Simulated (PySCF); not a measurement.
Gas-phase reaction: 2 SnCl₂ + 2 F = SnCl₄ + SnF₂

Method: PySCF energies plus ideal-gas RRHO corrections (1 bar). † marks an energy on the PBE0/def2-TZVP geometry and frequencies. MP2 freezes the core. Open shells (unrestricted): F (multiplicity 2, electronic degeneracy 6); the rest are closed-shell singlets. Spin-orbit splitting is ignored; it lowers the true energy and changes the entropy of F. B3LYP is the form with VWN-RPA correlation. Sn: scalar-relativistic def2 core potential, no spin-orbit coupling. MP2 isn't extrapolated to the basis-set limit; its ΔH°(298 K) is -765.9 kJ in def2-SVP and -789.1 kJ in def2-TZVPP. The harmonic model lacks anharmonicity and excited electronic states, which grow with temperature; levels with a mode under 35 cm⁻¹ are left out. Soft modes under 120 cm⁻¹ make the harmonic entropy rough for SnCl₂, SnCl₄.

```
level              ΔE electronic, kJ  ΔH°(298 K), kJ  ΔS°(298 K), J/K  ΔG°(600 K), kJ
-----------------  -----------------  --------------  ---------------  --------------
B3LYP/def2-TZVP†                -712            -705             -283            -536
BLYP/def2-TZVP†                 -724            -717             -283            -547
HF/def2-TZVP†                   -488            -482             -283            -312
M06-2X/def2-TZVP†               -777            -770             -283            -601
MP2/def2-SVP†                   -772            -766             -283            -596
PBE/def2-TZVP†                  -766            -760             -283            -590
PBE0/def2-QZVP†                 -736            -729             -283            -560
PBE0/def2-SVP†                  -696            -689             -283            -520
```
ΔH° is lowest at M06-2X/def2-TZVP† and highest at HF/def2-TZVP†. No reference value is set beside these.
